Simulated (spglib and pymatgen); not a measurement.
Simulated powder pattern, Fe Kα, λ = 1.93735 Å (kinematic, ideal powder, no thermal factors, no anomalous dispersion; the 14 strongest lines at most, above 1 %, up to 2θ = 90°):

```
2θ (°)  I/Imax (%)
------  ----------
32.49           13
40.04           19
40.71           17
43.11           11
45.80          100
46.85           55
47.44           51
58.43           68
68.25           25
76.80           23
77.69           20
86.42           13
88.16          9.5
88.24          9.4
```

Task: To which candidate does the pattern belong?
A) Y2Co3Si5, Ibam (No. 72), a = 9.5268 Å, b = 11.2701 Å, c = 5.5397 Å, α = β = γ = 90.00°
B) Y4Si5Rh9, R-3m, hexagonal axes (No. 166), a = b = 5.5112 Å, c = 33.4849 Å, α = β = 90.00°, γ = 120.00°
C) Y2Si5Ni3, Ibam (No. 72), a = 9.5881 Å, b = 11.1392 Å, c = 5.6590 Å, α = β = γ = 90.00°
D) Y2Si5Ir3, Ibam (No. 72), a = 9.9868 Å, b = 11.4628 Å, c = 5.8490 Å, α = β = γ = 90.00°

Result: C, Y2Si5Ni3, Ibam (No. 72), a = 9.5881 Å, b = 11.1392 Å, c = 5.6590 Å, α = β = γ = 90.00°

Other candidates: Y2Co3Si5, DFT-relaxed, Materials Project mp-20618; Y2Si5Ir3, DFT-relaxed, Materials Project mp-1189012; Y4Si5Rh9, DFT-relaxed, Materials Project mp-569280.

Structure: Materials Project mp-16914, relaxed with DFT. Worked out with spglib and pymatgen to 0.01 Å.
